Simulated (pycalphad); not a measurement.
# Phase fractions of Cr-46.2Zn (at.%)

All values are pycalphad results on the COST 507 light-alloy database (1999) (1 atm), not direct measurements. No gas phase is included, though pure Zn would boil below 1450 K. The database dates from 1999; later assessments differ in places, in temperatures and in the compounds included. Amounts are mole fractions of atoms. Kinetics are ignored, which matters at the lower temperatures.

```
T (K)  LIQUID  BCC_A2  CRZN13
-----  ------  ------  ------
1450    0.561   0.439       -
1410    0.543   0.457       -
1370    0.528   0.472       -
1330    0.517   0.483       -
1290    0.507   0.493       -
1250    0.499   0.501       -
1210    0.493   0.507       -
1170    0.487   0.513       -
1130    0.483   0.517       -
1090    0.479   0.521       -
1050    0.475   0.525       -
1010    0.473   0.527       -
970     0.470   0.530       -
930     0.468   0.532       -
890     0.467   0.533       -
850     0.466   0.534       -
810     0.465   0.535       -
770     0.464   0.536       -
730         -   0.502   0.498
690         -   0.502   0.498
650         -   0.502   0.498
610         -   0.502   0.498
570         -   0.502   0.498
530         -   0.502   0.498
490         -   0.502   0.498
450         -   0.502   0.498
410         -   0.502   0.498
370         -   0.502   0.498
```

Database names, with the compositions (at.%) that they take in these runs: CRZN13: Zn 93 Cr 7. BCC_A2 is bcc.
